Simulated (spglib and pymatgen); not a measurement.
K₂Ga₃: one structure

A powder of K2Ga3 is tetragonal.

Simulated powder pattern, Cu Kα, λ = 1.54184 Å (kinematic, ideal powder, no thermal factors, no anomalous dispersion; the 18 strongest lines at most, above 1 %, up to 2θ = 90°):

```tsv
2θ (°)	I/Imax (%)
12.05	71
15.75	72
29.32	50
32.02	100
33.45	22
37.78	58
43.79	33
45.06	23
45.73	15
47.17	11
49.03	31
49.65	15
53.72	15
54.96	11
56.94	11
60.81	14
63.77	14
85.44	17
```

### Question
Assign Miller indices and find the cell.

### Answer
Centring I, a = b = 6.093 Å, c = 14.689 Å, α = β = γ = 90.00°. Lines: 12.05° (002), 15.75° (101), 29.32° (200), 32.02° (114), 33.45° (211), 37.78° (213), 43.79° (222), 45.06° (301), 45.73° (107), 47.17° (310), 49.03° (224), 49.65° (008), 53.72° (314), 54.96° (305), 56.94° (226), 60.81° (400), 63.77° (307), 85.44° (514). The structure behind the pattern has space group I4/mmm (No. 139); the lines alone need not fix it.

Structure: Materials Project mp-568052, relaxed with DFT. (spglib and pymatgen; tolerance 0.01 Å.)
